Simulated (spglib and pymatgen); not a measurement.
AlSeBr7 in Pc

Space group Pc (No. 7); a = 6.815 Å, b = 6.617 Å, c = 14.704 Å, α = 90.00°, β = 103.30°, γ = 90.00°

```tsv
atom	site	symmetry	x	y	z
Al	2a	1	0.3035	0.0061	0.6638
Se	2a	1	0.0003	0.5876	0.0027
Br	2a	1	0.1075	0.6138	0.3931
Br	2a	1	0.7443	0.3885	0.0378
Br	2a	1	0.8007	0.1798	0.4002
Br	2a	1	0.9819	0.1155	0.6674
Br	2a	1	0.3691	0.1231	0.5249
Br	2a	1	0.3314	0.3399	0.1705
Br	2a	1	0.5261	0.1503	0.7895
```

Question: Generate every atomic position in the conventional cell.

Answer: 18 atoms, in fractional coordinates:

| atom | x | y | z |
|---|---|---|---|
| Al | 0.3035 | 0.0061 | 0.6638 |
| Al | 0.3035 | 0.9939 | 0.1638 |
| Se | 0.0003 | 0.4124 | 0.5027 |
| Se | 0.0003 | 0.5876 | 0.0027 |
| Br | 0.1075 | 0.3862 | 0.8931 |
| Br | 0.1075 | 0.6138 | 0.3931 |
| Br | 0.7443 | 0.3885 | 0.0378 |
| Br | 0.7443 | 0.6115 | 0.5378 |
| Br | 0.8007 | 0.1798 | 0.4002 |
| Br | 0.8007 | 0.8202 | 0.9002 |
| Br | 0.9819 | 0.1155 | 0.6674 |
| Br | 0.9819 | 0.8845 | 0.1674 |
| Br | 0.3691 | 0.1231 | 0.5249 |
| Br | 0.3691 | 0.8769 | 0.0249 |
| Br | 0.3314 | 0.3399 | 0.1705 |
| Br | 0.3314 | 0.6601 | 0.6705 |
| Br | 0.5261 | 0.1503 | 0.7895 |
| Br | 0.5261 | 0.8497 | 0.2895 |

The structure is the DFT-relaxed one (GGA, GGA+U or r2SCAN) of Materials Project entry mp-29408. By spglib and pymatgen, symprec 0.01 Å.
